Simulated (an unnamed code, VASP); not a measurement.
# TiW3 (random alloy of the bcc W-Ti line, x = 0.25) in two plane-wave programs, part 2 of 2

Aim: how closely do two programs agree when they are given the same cell, functional and k mesh? Of the first pair: The structure shown is the start of the unnamed-code relaxation below; VASP solves that cell, so the two are compared at the walk's first step.

VASP 6.6.1 and the unnamed code.

So far: The structure; the unnamed code: relaxation, PBE.

## (3) VASP: single point, PBE, start cell, pair 1

Level of this step: PBE; plane waves and PAW (W, Ti_sv) (VASP).

The same cell, functional, mesh and smearing now go to VASP, with its own data sets.

Lines of VASP's logs that name or quote its potential files are left out.

INCAR reads:

```
SYSTEM = TiW3
PREC = Accurate
ENCUT = 520
EDIFF = 1E-06
NELM = 120
ISMEAR = -1
SIGMA = 0.1
LREAL = Auto
ALGO = Normal
GGA = PE
NBANDS = 288
LASPH = .TRUE.
LORBIT = 11
LWAVE = .FALSE.
LCHARG = .FALSE.
ISIF = 2
GGA_COMPAT = .FALSE.
KPAR = 8
```

POSCAR reads:

```
TiW3
1.0
   12.8050000000      0.0000000000      0.0000000000
    0.0000000000     12.8050000000      0.0000000000
    0.0000000000      0.0000000000      6.4025000000
W Ti
48 16
Direct
    0.0025380711      0.9990394377      0.9983443967
    0.1233190160      0.1263490824      0.2428114018
    0.0027333073      0.9988129637      0.5010074190
    0.1246075752      0.1272784069      0.7435532995
    0.1232799688      0.3747286216      0.2472627880
    0.0000702850      0.2509098009      0.4965560328
    0.1267864116      0.3764076533      0.7515657946
    0.9989222960      0.4993830535      0.4978524014
    0.1236782507      0.6239515814      0.7499570480
    0.1261616556      0.8746973838      0.2472315502
    0.9988285826      0.7526434986      0.5001639984
    0.2501913315      0.0009605623      0.0009371339
    0.3744474815      0.1232174932      0.2489027724
    0.2496680984      0.0009215150      0.5026161656
    0.3764467005      0.1254509957      0.7527528309
    0.3745333854      0.3757594690      0.2497618118
    0.2517688403      0.2523701679      0.5068332683
    0.3728231160      0.3727372120      0.7484263959
    0.2502538071      0.5013666537      0.0009839906
    0.3718391253      0.6245216712      0.2525888325
    0.2503631394      0.5011870363      0.4993049590
    0.2503084733      0.7501913315      0.9979070676
    0.3755876611      0.8751893791      0.2535259664
    0.3740023428      0.8756579461      0.7502381882
    0.4994611480      0.0000702850      0.9980632565
    0.5006325654      0.0009293245      0.4965872706
    0.6252635689      0.1261616556      0.7470206950
    0.4995782897      0.2500507614      0.9957048028
    0.6224834049      0.3767512690      0.7512846544
    0.4999609528      0.4987895353      0.0039828192
    0.6280671613      0.6221007419      0.2538539633
    0.5025380711      0.5005310426      0.4962436548
    0.4980788754      0.7508629442      0.0024834049
    0.6240296759      0.8758063257      0.2464349863
    0.5012495119      0.7500663803      0.4994142913
    0.8759703241      0.1253572823      0.2521358844
    0.7495197189      0.9961967981      0.5032565404
    0.8784224912      0.1256930886      0.7496915267
    0.7497930496      0.2498086685      0.0000468567
    0.8732526357      0.3741897696      0.2468879344
    0.7503865677      0.2495431472      0.5015540804
    0.7534166341      0.4970402187      0.9979851620
    0.8764076533      0.6289496291      0.2492151503
    0.7500663803      0.4996485748      0.5041624365
    0.8745490043      0.6260601328      0.7490042952
    0.7480124951      0.7504880906      0.0015775088
    0.7508785631      0.7503787583      0.5008824678
    0.8748926201      0.8768137446      0.7511440843
    0.9995001952      0.2494025771      0.0035454900
    0.0014135103      0.4989301054      0.9996251464
    0.1235376806      0.6245763374      0.2516673175
    0.9982506833      0.7503709488      0.0051854744
    0.1240062476      0.8752987114      0.7565638422
    0.2488168684      0.2519562671      0.0015931277
    0.3746895744      0.6252869973      0.7512846544
    0.2518703631      0.7502928544      0.4988363920
    0.6260913706      0.1243030066      0.2538227255
    0.6254900430      0.3763217493      0.2473252636
    0.5005466615      0.2479500195      0.4998828583
    0.6263490824      0.6247169075      0.7481140180
    0.6248418586      0.8763607966      0.7523467396
    0.7508317064      0.0002186646      0.0002342835
    0.8747286216      0.3765404139      0.7506755174
    0.8770167903      0.8748301445      0.2480749707
```

KPOINTS reads:

```
Automatic mesh
0
Gamma
2 2 3
0 0 0
```

PAW data sets: W and Ti_sv (PBE family, release 64).

The run is started by

```
> mpirun -np 8 vasp_std
```

Numbers of over 12 decimals in the logs are rounded to 6 here.

What it wrote:

```text
[banner, memory and clock lines left out]
running    8 mpi-ranks, on    1 nodes
[...]
|                                                                             |
|           W    W    AA    RRRRR   N    N  II  N    N   GGGG   !!!           |
|           W    W   A  A   R    R  NN   N  II  NN   N  G    G  !!!           |
|           W    W  A    A  R    R  N N  N  II  N N  N  G       !!!           |
|           W WW W  AAAAAA  RRRRR   N  N N  II  N  N N  G  GGG   !            |
|           WW  WW  A    A  R   R   N   NN  II  N   NN  G    G                |
|           W    W  A    A  R    R  N    N  II  N    N   GGGG   !!!           |
|                                                                             |
|     For optimal performance we recommend to set                             |
|       NCORE = 2 up to number-of-cores-per-socket                            |
|     NCORE specifies how many cores store one orbital (NPAR=cpu/NCORE).      |
|     This setting can greatly improve the performance of VASP for DFT.       |
|     The default, NCORE=1 might be grossly inefficient on modern             |
|     multi-core architectures or massively parallel machines. Do your        |
|     Unfortunately you need to use the default for GW and RPA                |
|     calculations (for HF NCORE is supported but not extensively tested      |
|     yet).                                                                   |
|                                                                             |

 LDA part: xc-table for (Slater+PW92), standard interpolation
 POSCAR, INCAR and KPOINTS ok, starting setup
[...]
entering main loop
       N       E                     dE             d eps       ncg     rms          rms(c)
DAV:   1     0.492680156615E+04    0.49268E+04   -0.21548E+05  4664   0.172E+03
DAV:   2     0.105204433092E+03   -0.48216E+04   -0.46652E+04  4608   0.523E+02
DAV:   3    -0.691721416320E+03   -0.79693E+03   -0.75591E+03  7112   0.172E+02
DAV:   4    -0.795916181715E+03   -0.10419E+03   -0.10085E+03  6992   0.571E+01
[...]
DAV:  25    -0.753476418146E+03    0.54431E-05   -0.17698E-05  6312   0.144E-02    0.698E-03
DAV:  26    -0.753476417145E+03    0.10019E-05   -0.88987E-06  5216   0.108E-02    0.387E-03
DAV:  27    -0.753476417156E+03   -0.11118E-07   -0.14542E-06  3280   0.533E-03
   1 F= -.75347642E+03 E0= -.75256484E+03  d E =-.182316E+01
```

From OUTCAR (step 3):

```text
  Total      -45.7140530    -46.8558673    -47.3250900     -0.1449593      0.6685933     -0.5199325
  in kB      -69.7672424    -71.5098407    -72.2259525     -0.2212320      1.0203845     -0.7935034
  external PRESSURE =     -71.1676785 kB  Pullay stress =       0.0000000 kB

 POSITION                                       TOTAL-FORCE (eV/Angst)
 -----------------------------------------------------------------------------------
      0.03250     12.79270      6.39190        -0.463511      0.689739      0.148149
      1.57910      1.61790      1.55460         0.384888     -0.428242      0.996373
      0.03500     12.78980      3.20770        -0.201645      0.745015     -0.208799
      1.59560      1.62980      4.76060         0.126330     -0.940683      0.181087
      1.57860      4.79840      1.58310         0.532002      0.633460      0.708610
      0.00090      3.21290      3.17920         0.167249     -0.292991      0.092687
      1.62350      4.81990      4.81190        -0.292780      0.088134     -0.636579
     12.79120      6.39460      3.18750         0.310548     -0.007988      0.060149
      1.58370      7.98970      4.80160         0.510485      0.416502     -0.272790
      1.61550     11.20050      1.58290        -0.116578      0.211227      0.415322
     12.79000      9.63760      3.20230         0.264961     -0.460892      0.195597
      3.20370      0.01230      0.00600         0.195963      0.537751     -0.059605
      4.79480      1.57780      1.59360         0.150520     -0.161638      0.106893
      3.19700      0.01180      3.21800         0.125946      0.225781     -0.446857
[...]
-----------------------------------------------------------------------------------
    total drift:                               -0.003559     -0.053580     -0.004136

  FREE ENERGIE OF THE ION-ELECTRON SYSTEM (eV)
  ---------------------------------------------------
  free  energy   TOTEN  =      -753.4764171557 eV

  energy  without entropy=     -751.6532533635  energy(sigma->0) =     -752.56483526

[... 1 further part left out ...]
```

The k-mesh is coarse for a metal. The data set W keeps the semicore shell frozen, which is cheaper and a little less accurate.

## (4) Differences

Known differences besides the potentials themselves: the data sets hold 864 valence electrons in the unnamed code (on its default PAW (the set named soft_2) files) and 480 in VASP; the cutoff is 420 eV in the unnamed code and 520 eV in VASP (PREC = Accurate, projectors in real space). Total energies have different zeros and are not compared.

Forces on 9 of the 64 atoms, those with the largest forces and the largest differences (eV/Å; atoms numbered as in POSCAR):

```csv
atom,"unnamed code x, y, z","VASP x, y, z"
W2,"0.410, -0.369, 0.975","0.385, -0.428, 0.996"
W4,"0.129, -0.893, 0.267","0.126, -0.941, 0.181"
W5,"0.527, 0.615, 0.639","0.532, 0.633, 0.709"
W18,"0.633, 1.149, 0.215","0.593, 1.143, 0.190"
W20,"0.860, 0.199, -0.426","0.862, 0.160, -0.449"
W28,"-0.558, -0.089, 0.160","-0.613, -0.088, 0.074"
W32,"-0.799, -0.567, 0.399","-0.792, -0.578, 0.359"
W33,"0.136, -0.091, 0.117","0.096, -0.038, 0.191"
W37,"0.459, 0.846, -0.072","0.481, 0.847, -0.040"
```

The forces differ by 33 meV/Å r.m.s., which is 8.7 % of the r.m.s. force of 0.375 eV/Å (both taken over all components).

## (5) the unnamed code: relaxation, PBE

This run makes the geometry at which the two programs are then compared. The cell compared in this pair holds 1029.87 Å³, against 1049.81 Å³ for the pair before.

The structure compared here is the end of the unnamed-code relaxation.

This is the run of step 2 again, met here at its other cell.

## (6) VASP: single point, PBE, relaxed cell, pair 2

The same cell, functional, mesh and smearing now go to VASP, with its own data sets.

Changes to INCAR since step 3:

```diff
@@ -2,3 +2,3 @@
 PREC = Accurate
-ENCUT = 520
+ENCUT = 600
 EDIFF = 1E-06
```

POSCAR reads:

```
TiW3
1.0
   12.7286380000     -0.0090320000      0.0026140000
   -0.0090320000     12.7232930000      0.0076700000
    0.0013070000      0.0038350000      6.3591610000
W Ti
48 16
Direct
    0.9993700000      0.0012200000      0.0000800000
    0.1246700000      0.1249500000      0.2524400000
    0.0006200000      0.0013100000      0.5002400000
    0.1244700000      0.1224800000      0.7493600000
    0.1256900000      0.3773100000      0.2520700000
    0.0003200000      0.2495500000      0.4989000000
    0.1246800000      0.3754500000      0.7472600000
    0.0006800000      0.4991100000      0.4998100000
    0.1276200000      0.6259800000      0.7484200000
    0.1245600000      0.8751900000      0.2505400000
    0.0013300000      0.7496900000      0.5014400000
    0.2505500000      0.0021800000      0.0003100000
    0.3750900000      0.1235500000      0.2500300000
    0.2502300000      0.0003200000      0.4988500000
    0.3743700000      0.1249800000      0.7513000000
    0.3760900000      0.3760200000      0.2497400000
    0.2503500000      0.2504600000      0.5011700000
    0.3749200000      0.3772000000      0.7509300000
    0.2495600000      0.4976600000      0.0002200000
    0.3758800000      0.6253100000      0.2478200000
    0.2502200000      0.4999900000      0.5008400000
    0.2497900000      0.7509200000      0.0016700000
    0.3760900000      0.8751700000      0.2497100000
    0.3764100000      0.8750800000      0.7520200000
    0.5000800000      0.0000200000      0.0002700000
    0.4987900000      0.0019500000      0.5002800000
    0.6242400000      0.1243000000      0.7491100000
    0.4970800000      0.2500300000      0.9973600000
    0.6261000000      0.3767200000      0.7513000000
    0.5003900000      0.4997800000      0.0018200000
    0.6255800000      0.6236400000      0.2497400000
    0.4994100000      0.4980100000      0.5000900000
    0.5001200000      0.7510400000      0.0021800000
    0.6254300000      0.8746900000      0.2515400000
    0.4988800000      0.7514600000      0.4971800000
    0.8747400000      0.1243600000      0.2522000000
    0.7504500000      0.0007400000      0.5018800000
    0.8743800000      0.1268000000      0.7487300000
    0.7516000000      0.2480300000      0.9991200000
    0.8720000000      0.3754200000      0.2526000000
    0.7489500000      0.2503400000      0.5014800000
    0.7514300000      0.5003900000      0.9995700000
    0.8746800000      0.6264000000      0.2530600000
    0.7503800000      0.5010700000      0.4985800000
    0.8726500000      0.6234200000      0.7485100000
    0.7525100000      0.7509800000      0.0001500000
    0.7507500000      0.7499200000      0.4988600000
    0.8757200000      0.8750900000      0.7463800000
    0.0017100000      0.2509900000      0.0013600000
    0.9999100000      0.5009800000      0.9990000000
    0.1271000000      0.6241700000      0.2525500000
    0.9998300000      0.7471800000      0.9988000000
    0.1253200000      0.8756700000      0.7500500000
    0.2481400000      0.2500000000      0.0011900000
    0.3777300000      0.6244900000      0.7519000000
    0.2520000000      0.7509800000      0.4990900000
    0.6253700000      0.1270800000      0.2494300000
    0.6250700000      0.3749000000      0.2482500000
    0.4976000000      0.2498700000      0.5035200000
    0.6239900000      0.6269400000      0.7501600000
    0.6252900000      0.8737400000      0.7493000000
    0.7504900000      0.0010600000      0.9979500000
    0.8733700000      0.3746000000      0.7471300000
    0.8752100000      0.8750700000      0.2515600000
```

KPOINTS is that of step 3.

The run is started by

```
> mpirun -np 8 vasp_std
```

What it wrote:

```text
[banner, memory and clock lines left out]
running    8 mpi-ranks, on    1 nodes
[...]
[... a notice as in an earlier step ...]

 LDA part: xc-table for (Slater+PW92), standard interpolation
 POSCAR, INCAR and KPOINTS ok, starting setup
[...]
entering main loop
       N       E                     dE             d eps       ncg     rms          rms(c)
DAV:   1     0.536807796822E+04    0.53681E+04   -0.23372E+05  4648   0.191E+03
DAV:   2     0.172763048279E+03   -0.51953E+04   -0.50338E+04  4608   0.566E+02
DAV:   3    -0.679380667900E+03   -0.85214E+03   -0.80609E+03  6960   0.183E+02
DAV:   4    -0.795393641774E+03   -0.11601E+03   -0.11211E+03  7072   0.606E+01
[...]
DAV:  25    -0.754912167368E+03    0.54263E-05   -0.22724E-05  6432   0.145E-02    0.721E-03
DAV:  26    -0.754912166186E+03    0.11822E-05   -0.11986E-05  5584   0.124E-02    0.575E-03
DAV:  27    -0.754912165654E+03    0.53247E-06   -0.25041E-06  3648   0.689E-03
   1 F= -.75491217E+03 E0= -.75403641E+03  d E =-.175151E+01
```

Parts of OUTCAR (step 6):

```text
  Total      -14.7800996    -14.8699215    -14.5750308     -0.1132630      0.0267379      0.0160348
  in kB      -22.9936043    -23.1333415    -22.6745760     -0.1762048      0.0415964      0.0249455
  external PRESSURE =     -22.9338406 kB  Pullay stress =       0.0000000 kB

 POSITION                                       TOTAL-FORCE (eV/Angst)
 -----------------------------------------------------------------------------------
     12.72061      0.00650      0.00313         0.019905      0.060340     -0.002674
      1.58608      1.58962      1.60659        -0.013756     -0.069826      0.083973
      0.00853      0.01858      3.18112         0.010986      0.067990     -0.006338
      1.58421      1.56010      4.76657        -0.015920     -0.095532     -0.041402
      1.59678      4.80046      1.60618         0.048754      0.041010      0.083206
      0.00247      3.17701      3.17450         0.028691     -0.037216     -0.027182
      1.58459      4.77870      4.75515         0.038094      0.036312     -0.096778
      0.00480      6.35223      3.18220         0.026079     -0.020353     -0.013869
      1.61975      7.96624      4.76446         0.027868     -0.015377     -0.012104
      1.57790     11.13513      1.60026         0.000679      0.042020      0.014490
      0.01081      9.54044      3.19449        -0.026548     -0.025191      0.012330
      3.18914      0.02547      0.00264         0.033594      0.066478      0.007104
      4.77360      1.56953      1.59191        -0.006562     -0.088519      0.006118
      3.18574      0.00372      3.17292         0.023689      0.064714     -0.045167
[...]
-----------------------------------------------------------------------------------
    total drift:                               -0.002863      0.004260      0.002365

  FREE ENERGIE OF THE ION-ELECTRON SYSTEM (eV)
  ---------------------------------------------------
  free  energy   TOTEN  =      -754.9121656537 eV

  energy  without entropy=     -753.1606531371  energy(sigma->0) =     -754.03640940

[... 1 further part left out ...]
```

The run ends at a pressure of -2.29 GPa, with forces up to 0.11 eV/Å.

## (7) Side by side

What differs besides the data sets and the points named for the pairs above, as far as they apply: the data sets hold 864 valence electrons in the unnamed code (on its default PAW (the set named soft_2) files) and 480 in VASP; the cutoff is 420 eV in the unnamed code and 600 eV in VASP (PREC = Accurate, projectors in real space). Total energies have different zeros and are not compared.

Compared:

```csv
quantity,unnamed code,VASP,difference
pressure (GPa),0.00,-2.29,+2.30
```

Forces on 7 of the 64 atoms, those with the largest forces and the largest differences (eV/Å; atoms numbered as in POSCAR):

```csv
atom,"unnamed code x, y, z","VASP x, y, z"
W2,"-0.007, -0.013, 0.015","-0.014, -0.070, 0.084"
W4,"-0.008, -0.013, 0.010","-0.016, -0.096, -0.041"
W5,"0.006, -0.008, -0.001","0.049, 0.041, 0.083"
W7,"0.005, 0.004, -0.002","0.038, 0.036, -0.097"
W28,"-0.013, -0.003, 0.003","-0.088, -0.005, -0.050"
W35,"0.006, 0.006, -0.002","-0.029, 0.055, -0.096"
W43,"-0.009, -0.008, 0.013","-0.082, 0.003, 0.078"
```

The forces differ by 36 meV/Å r.m.s., where the r.m.s. force is 0.008 eV/Å in the unnamed code and 0.037 eV/Å in VASP: the atoms lie near their places of rest in the unnamed code, so a percentage would say little (all taken over all components).

## (8) Summary of results

- r.m.s. force difference (single point, PBE, start cell, pair 1): 8.7 % of the r.m.s. force
- r.m.s. force difference (single point, PBE, relaxed cell, pair 2): 36 meV/Å
- difference in pressure (single point, PBE, relaxed cell, pair 2): 2.3 GPa

The r.m.s. force difference is 36 meV/Å (single point, PBE, relaxed cell, pair 2), beyond the 12 meV/Å picked in this series as the mark of a large difference. The data sets hold unlike numbers of valence electrons (864 in the unnamed code and 480 in VASP), so part of the differences may come from the potentials. What causes the difference of the single point, PBE, start cell, pair 1 pair stays open here. By the marks of this series, far apart in the single point, PBE, relaxed cell, pair 2 pair: the r.m.s. force difference, 36 meV/Å and the difference in pressure, 2.3 GPa. What causes the difference of the single point, PBE, relaxed cell, pair 2 pair stays open here. How closely two codes agree says nothing of how well the functional describes the real material.

[Lines on the potential files, build, host, timing and source positions are cut from VASP's logs without a mark.]

[Logs are printed without paths, hosts, clocks, repeated set-up lines and the standing remarks that a program may print on its own settings, such as how far it seeks lower states.]

[Hosts, paths, dates, database ids (printed as entryN), source tags and the programs' standing remarks are cut or masked in the printed files.]

[VASP runs that did not converge can be left out without a line of their own.]
